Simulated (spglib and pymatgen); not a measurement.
GdB2Rh3: a form to analyse

GdB₂Rh₃: hexagonal, a = 5.3985 Å, b = 5.3985 Å, c = 3.1411 Å, α = 90.00°, β = 90.00°, γ = 120.00°.

Give the spacings of the planes (1 -2 1) and (122) and the angle between them.

d(1 -2 1) = 2.047 Å, d(122) = 1.174 Å, angle between normals 80.9°; both lie in the zone [-6 -1 4].

Give the spacings of the planes (3 0 -2) and (133) and the angle between them.

d(3 0 -2) = 1.106 Å, d(133) = 0.815 Å, angle between normals 103.8°; both lie in the zone [6 -11 9].

Give the spacings of the planes (010) and (1 1 -2) and the angle between them.

d(010) = 4.675 Å, d(1 1 -2) = 1.357 Å, angle between normals 64.2°; both lie in the zone [-2 0 -1].

The structure is the DFT-relaxed one (GGA, GGA+U or r2SCAN) of Materials Project entry mp-22117. (spglib and pymatgen; tolerance 0.01 Å.)
